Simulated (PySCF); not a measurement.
Gas-phase reaction: 3 Ge(OH)₄ → Ge₃H₈ + 5 O₂ + 2 H₂O

Energies from PySCF, thermal terms from the rigid-rotor harmonic-oscillator model, ideal gas at 1 bar. † marks an energy on the PBE0/def2-TZVP geometry and frequencies. MP2 freezes the core. Open shells (unrestricted): O₂ (multiplicity 3); the rest are closed-shell singlets. Ge: all electrons, no relativistic terms. Ge(OH)₄: computed as isolated molecules; such fragments, hydroxides, amides, oligomers or adducts are transient or little studied in the gas. MP2 isn't extrapolated to the basis-set limit.

PBE/def2-TZVP† gives ΔH°(298 K) = 2397 kJ.

### Question
What do MP2/def2-TZVPP†, PBE0/def2-QZVP†, r2SCAN/def2-TZVP† give?

### Answer
MP2/def2-TZVPP†: 2875 kJ; PBE0/def2-QZVP†: 2541 kJ; r2SCAN/def2-TZVP†: 2509 kJ. For scale, ΔH°(298 K) is 2397 kJ at this level, 2647 kJ at ωB97M-V/def2-TZVP†, and runs from 2085 to 2875 kJ over the 18 levels computed.
